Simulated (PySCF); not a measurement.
Gas-phase reaction: Ge₃H₈ + 2 N₂H₂ = 3 GeH₄ + 4 N

Computed with PySCF and rigid-rotor harmonic-oscillator thermochemistry at 1 bar. † marks an energy on the PBE0/def2-TZVP geometry and frequencies. MP2 and CCSD(T) freeze the core. Open shells (unrestricted): N (multiplicity 4); the rest are closed-shell singlets. Ge: all electrons, no relativistic terms. MP2 isn't extrapolated to the basis-set limit; its ΔH°(298 K) is 1361.7 kJ in def2-SVP and 1494.4 kJ in def2-TZVPP. CCSD(T) isn't extrapolated to the basis-set limit. The harmonic model lacks anharmonicity and excited electronic states, which grow with temperature; levels with a mode under 35 cm⁻¹ are left out. Internal rotation in Ge₃H₈ is treated as a harmonic vibration of one conformer, which makes the entropy rough.

```csv
level,"ΔE electronic, kJ","ΔH°(298 K), kJ","ΔS°(298 K), J/K","ΔG°(1400 K), kJ"
BLYP/def2-TZVP†,1681,1613,443,976
CCSD(T)/def2-SVP†,1368,1300,443,663
HF/def2-TZVP†,527,459,443,-178
MP2/def2-SVP†,1429,1362,443,724
MP2/def2-TZVPP†,1562,1494,443,857
PBE0/def2-QZVP†,1623,1556,443,918
```
ΔH° is lowest at HF/def2-TZVP† and highest at BLYP/def2-TZVP†. No reference value is set beside these.
